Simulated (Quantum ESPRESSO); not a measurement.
# Rb3SbCl6 (changed cell): field gradients at the nuclei

```yaml
crystal:
  lattice:
    - [0.00000, 5.75781, 5.58678]
    - [5.75781, 0.00000, 5.58678]
    - [5.75781, 5.75781, 0.00000]
  atoms:
    - { symbol: Rb, position: [0.75000, 0.75000, 0.75000] }
    - { symbol: Rb, position: [0.25000, 0.25000, 0.25000] }
    - { symbol: Rb, position: [0.50000, 0.50000, 0.50000] }
    - { symbol: Sb, position: [0.00000, 0.00000, 0.00000] }
    - { symbol: Cl, position: [0.76877, 0.23123, 0.23123] }
    - { symbol: Cl, position: [0.23123, 0.76877, 0.76877] }
    - { symbol: Cl, position: [0.23123, 0.76877, 0.23123] }
    - { symbol: Cl, position: [0.76877, 0.23123, 0.76877] }
    - { symbol: Cl, position: [0.23386, 0.23386, 0.76614] }
    - { symbol: Cl, position: [0.76614, 0.76614, 0.23386] }
```
The cell was made here from a computed Materials Project entry: strained by -2 % along the cube axis and by +1 % across it, atoms relaxed (PBE without dispersion, pw.x of a modified build of Quantum ESPRESSO, symmetry kept). The parent is Rb3SbCl6 in Fm-3m; whether this form has been observed was not checked. Stability against distortions was not tested.

Convention: |Vzz| is the largest principal value, η_Q = (Vxx − Vyy)/Vzz, |C_Q| = |eQVzz/h|. Cores are frozen. Against all-electron runs on small test molecules, this scheme's |Vzz| missed by −3 to −9 % on Cl. Rb, Sb had no test against all-electron runs. Spin–orbit coupling is left out, a limit on Sb. Static lattice: thermal averaging is not included.

Quadrupole moments taken as inputs (sizes, barn, from the tables of PySCF and pymatgen): ⁸⁵Rb 0.276, ¹²¹Sb 0.543, ³⁵Cl 0.0817.

Q: What do the calculations give at each independent site (field gradients by the PAW reconstruction of the field gradient on a scalar-relativistic PBE ground state (Quantum ESPRESSO, JTH datasets), 25 Ha, k-mesh 4×4×4 through Γ)?

A: 
```tsv
site	site symmetry	Vzz (10²¹ V/m²)	η_Q	∣C_Q∣ (MHz)
Rb1 (atoms 1, 2)	-4m2	under 0.2	–	under 1.3 (⁸⁵Rb)
Rb2 (atom 3)	4/mmm	-1.90	0.00	12.7 (⁸⁵Rb)
Sb (atom 4)	4/mmm	-2.65	0.00	34.8 (¹²¹Sb)
Cl1 (atoms 5, 6, 7, 8)	m2m	9.01	0.05	17.8 (³⁵Cl)
Cl2 (atoms 9, 10)	4mm	8.59	0.00	17.0 (³⁵Cl)
```
